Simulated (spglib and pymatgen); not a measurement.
Space group Immm (No. 71); a = 4.3720 Å, b = 9.5400 Å, c = 12.8530 Å, α = β = γ = 90.00°

```tsv
atom	site	symmetry	x	y	z
Ho	2c	mmm	0.0000	0.0000	0.5000
Ho	4i	mm2	0.0000	0.0000	0.2042
Ga	8l	m..	0.0000	0.2808	0.3577
Ga	8l	m..	0.0000	0.3691	0.1574
Ag	2b	mmm	0.5000	0.0000	0.0000
Ag	4g	m2m	0.0000	0.1887	0.0000
```

In the conventional cell, repeated periodically, the Ho atom at (0.0000, 0.0000, 0.5000) of the first cell is replaced by Sc; no atom relaxes.

### Question
Which space group has the crystal after this change?

### Answer
Orthorhombic, point group mmm (order 8, from 8), Pearson symbol oP28. Geometry alone; nothing is said of energy. Sites in one of the equivalent settings:

Space group Pmmm (No. 47); a = 4.3720 Å, b = 9.5400 Å, c = 12.8530 Å, α = 90.00°, β = 90.00°, γ = 90.00°

| atom | site | symmetry | x | y | z |
|---|---|---|---|---|---|
| Ho | 1f | mmm | 0.5000 | 0.5000 | 0.0000 |
| Ho | 2t | mm2 | 0.5000 | 0.5000 | 0.2958 |
| Ga | 4v | m.. | 0.5000 | 0.2192 | 0.1423 |
| Ga | 4u | m.. | 0.0000 | 0.3691 | 0.1574 |
| Ag | 1b | mmm | 0.5000 | 0.0000 | 0.0000 |
| Ag | 2m | m2m | 0.0000 | 0.1887 | 0.0000 |
| Sc | 1c | mmm | 0.0000 | 0.0000 | 0.5000 |
| Ho | 2q | mm2 | 0.0000 | 0.0000 | 0.2042 |
| Ga | 4u | m.. | 0.0000 | 0.2808 | 0.3577 |
| Ga | 4v | m.. | 0.5000 | 0.1309 | 0.3426 |
| Ag | 1g | mmm | 0.0000 | 0.5000 | 0.5000 |
| Ag | 2p | m2m | 0.5000 | 0.3113 | 0.5000 |

Structure: Materials Project mp-1104230, relaxed with DFT. By spglib and pymatgen, symprec 0.01 Å.
